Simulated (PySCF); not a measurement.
Gas-phase reaction: 2 NH + SiH4 + Cl2 + SiH2 = 2 SiH2ClNH2

Method: PySCF energies (xtb for GFN2) plus ideal-gas RRHO corrections (1 bar). † marks an energy on the PBE0/def2-TZVP geometry and frequencies; other levels use their own. MP2 freezes the core. Open shells (unrestricted): NH (multiplicity 3); the rest are closed-shell singlets. GFN2 has no spin-polarisation term. SiH2ClNH2: computed as isolated molecules; such fragments, hydroxides, amides, oligomers or adducts are transient or little studied in the gas. MP2 isn't extrapolated to the basis-set limit.

PBE/def2-SVP gives ΔH°(298 K) = -1483 kJ.

Question: What do HF/def2-TZVP†, MP2/def2-TZVPP†, GFN2-xTB give?

Answer: HF/def2-TZVP†: -1141 kJ; MP2/def2-TZVPP†: -1557 kJ; GFN2-xTB: -1753 kJ. For scale, ΔH°(298 K) is -1483 kJ at this level, -1490 kJ at ωB97M-V/def2-TZVP†, and runs from -1753 to -1103 kJ over the 20 levels computed († marks an energy on the PBE0/def2-TZVP geometry).
